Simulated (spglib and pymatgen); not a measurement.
Li(TaS2)2 structure problem

An unreduced description of a crystal follows.

```
CELL_PARAMETERS angstrom
      3.98780    10.98778    -6.39491
     -0.72147   -11.22280     7.14542
      5.93787     8.80585    -8.04534
ATOMIC_POSITIONS crystal
  Li 0.57477 0.13352 0.43334
  S  0.94622 0.17163 0.72855
  S  0.70428 0.92969 0.97049
  S  0.20332 0.09540 0.13812
  S  0.44526 0.33734 0.89618
  Ta 0.32174 0.88049 0.68637
  Ta 0.82780 0.38655 0.18031
```

### Question
What is the symmetry of this crystal? Give space group, standard cell and sites.

### Answer
Trigonal, point group -3m, Pearson symbol hP7; the primitive cell holds 7 atoms. Sites, in one of the equivalent choices of origin:

Space group P-3m1 (No. 164); a = b = 3.360 Å, c = 12.893 Å, α = β = 90.00°, γ = 120.00°

```csv
atom,site,symmetry,x,y,z
Li,1b,-3m.,0.0000,0.0000,0.5000
Ta,2c,3m.,0.0000,0.0000,0.2470
S,2d,3m.,0.3333,0.6667,0.3705
S,2d,3m.,0.3333,0.6667,0.1286
```

Coordinates from mp-1222716 of the Materials Project (computed, not measured). By spglib and pymatgen, symprec 0.01 Å.
